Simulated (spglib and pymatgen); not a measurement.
**K₂Cu₃(SeO₃)₄ in P-1**

Space group P-1 (No. 2); a = 5.5007 Å, b = 7.4835 Å, c = 8.5759 Å, α = 96.21°, β = 108.39°, γ = 93.19°

```
atom  site  symmetry       x       y       z
----  ----  --------  ------  ------  ------
K       2i         1  0.1522  0.5837  0.2996
Cu      2i         1  0.5992  0.2518  0.2186
Cu      1a        -1  0.0000  0.0000  0.0000
Se      2i         1  0.4242  0.1855  0.8706
Se      2i         1  0.1952  0.1357  0.4125
O       2i         1  0.4423  0.2766  0.3928
O       2i         1  0.7247  0.2375  0.0278
O       2i         1  0.0542  0.7265  0.6161
O       2i         1  0.6275  0.6309  0.2265
O       2i         1  0.1128  0.9713  0.2404
O       2i         1  0.2682  0.2097  0.0285
```

### Question
Decompose the zone-centre vibrations into irreducible representations and say which are IR or Raman active.

### Answer
Point group -1, 21 atoms in the primitive cell, 63 modes. Γ = 30Ag + 33Au. Acoustic: 3Au. IR active: 30Au. Raman active: 30Ag. Silent: none. (Labels as in phonopy's character tables, standard setting.)

### Question
State what symmetry allows for the dielectric, piezoelectric and elastic tensors.

### Answer
- Point group: -1
- Centre of inversion: yes
- Chiral (Sohncke) group: no
- Spontaneous polarisation: forbidden
- Dielectric tensor: 6 independent; non-zero ε11, ε22, ε33, ε23, ε13, ε12
- Piezoelectric tensor: all zero
- Elastic tensor: 21 independent; non-zero C11, C12, C13, C14, C15, C16, C22, C23, C24, C25, C26, C33, C34, C35, C36, C44, C45, C46, C55, C56, C66

(Cartesian frame: a along x, b in the xy plane; Voigt indices.)

Coordinates from mp-556074 of the Materials Project (computed, not measured). By spglib and pymatgen, symprec 0.01 Å.
